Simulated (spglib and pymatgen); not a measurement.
An unreduced description of a crystal follows.

```
CELL_PARAMETERS angstrom
     -7.38447    14.86063     7.59307
      0.00000     0.00000     7.59307
      0.00000    14.86063    -7.59307
ATOMIC_POSITIONS crystal
  Ce 0.81108 0.05377 0.21192
  Ce 0.99278 0.69037 0.53022
  Ce 0.31108 0.88581 0.71192
  Ce 0.66263 0.80931 0.33187
  Ce 0.97254 0.50439 0.17940
  Ce 0.49278 0.52241 0.03022
  Ce 0.83132 0.78683 0.82062
  Ce 0.31108 0.14369 0.96980
  Ce 0.14123 0.16699 0.66815
  Ce 0.14123 0.85211 0.35327
  Ce 0.16263 0.98195 0.14675
  Ce 0.64123 0.02475 0.16815
  Ce 0.64123 0.70987 0.85327
  Ce 0.16263 0.66707 0.83187
  Ce 0.66263 0.12419 0.64675
  Ce 0.81108 0.31165 0.46980
  Ce 0.49278 0.78029 0.28810
  Ce 0.47254 0.04723 0.67940
  Ce 0.33132 0.32967 0.32062
  Ce 0.99278 0.94825 0.78810
  Ir 0.46600 0.21316 0.89746
  Ir 0.84403 0.42274 0.30791
  Ir 0.45983 0.41132 0.19211
  Ir 0.83786 0.04394 0.02560
  Ir 0.19153 0.20848 0.46041
  Ir 0.83786 0.62090 0.60256
  Ir 0.33786 0.04640 0.10256
  Ir 0.46600 0.79012 0.47442
  Ir 0.11233 0.62558 0.03961
  Ir 0.96600 0.36462 0.97442
  Ir 0.69153 0.46718 0.96041
  Ir 0.34403 0.64292 0.80791
  Ir 0.95983 0.19114 0.69211
  Ir 0.96600 0.78766 0.39746
  Ir 0.61233 0.36688 0.53961
  Ir 0.33786 0.46944 0.52560
```

Task: What is the symmetry of this crystal? Give space group, standard cell and sites.

Result: Orthorhombic, point group mmm, Pearson symbol oP36; the primitive cell holds 36 atoms. Sites, in one of the equivalent choices of origin:

Space group Pnma (No. 62); a = 7.384 Å, b = 14.861 Å, c = 7.593 Å, α = β = γ = 90.00°

| atom | site | symmetry | x | y | z |
|---|---|---|---|---|---|
| Ce | 8d | 1 | 0.0107 | 0.0926 | 0.1789 |
| Ce | 4c | .m. | 0.3206 | 0.2500 | 0.0214 |
| Ce | 8d | 1 | 0.1592 | 0.1211 | 0.6660 |
| Ir | 4c | .m. | 0.1921 | 0.2500 | 0.3601 |
| Ir | 8d | 1 | 0.1859 | 0.5385 | 0.4627 |
| Ir | 4c | .m. | 0.0396 | 0.7500 | 0.1206 |

Coordinates from mp-680536 of the Materials Project (computed, not measured). Analysis: spglib and pymatgen, 0.01 Å.
